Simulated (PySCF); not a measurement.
Gas-phase reaction: 3 HSiNH2 + 3 HCl + N ⇌ 2 SiH2(NH2)2 + SiCl3

Energies from PySCF, thermal terms from the rigid-rotor harmonic-oscillator model, ideal gas at 1 bar. † marks an energy on the PBE0/def2-TZVP geometry and frequencies; other levels use their own. MP2 and CCSD(T) freeze the core. 6-31G* has spherical d functions here. Open shells (unrestricted): N (multiplicity 4), SiCl3 (multiplicity 2); the rest are closed-shell singlets. HSiNH2, SiH2(NH2)2: computed as isolated molecules; such fragments, hydroxides, amides, oligomers or adducts are transient or little studied in the gas. MP2 isn't extrapolated to the basis-set limit. CCSD(T) isn't extrapolated to the basis-set limit.

PBE/def2-SVP gives ΔH°(298 K) = -1135 kJ.

What do CCSD(T)/def2-SVP†, HF/6-31G*, MP2/def2-SVP† give?

CCSD(T)/def2-SVP†: -982 kJ; HF/6-31G*: -866 kJ; MP2/def2-SVP†: -1074 kJ. For scale, ΔH°(298 K) is -1135 kJ at this level, -1146 kJ at ωB97M-V/def2-TZVP†, and runs from -1552 to -866 kJ over the 20 levels computed († marks an energy on the PBE0/def2-TZVP geometry).
